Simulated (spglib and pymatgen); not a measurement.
Space group Pm-3m (No. 221); a = b = c = 3.891 Å, α = β = γ = 90.00°

```
atom  site  symmetry       x       y       z
----  ----  --------  ------  ------  ------
Nd      1b      m-3m  0.5000  0.5000  0.5000
Mg      1a      m-3m  0.0000  0.0000  0.0000
```

Question: List the strongest reflections for Fe Kα radiation (λ = 1.93735 Å).

Answer: Simulated powder pattern, Fe Kα, λ = 1.93735 Å (kinematic, ideal powder, no thermal factors, no anomalous dispersion; the 30 strongest lines at most, above 1 %, up to 2θ = 90°):

```csv
2θ (°),I/Imax (%),hkl
28.83,60,(100)
41.22,100,(110)
51.08,18,(111)
59.72,17,(200)
67.64,24,(210)
75.14,37,(211)
89.51,12,(220)
```

Coordinates from mp-1327 of the Materials Project (computed, not measured). (spglib and pymatgen; tolerance 0.01 Å.)
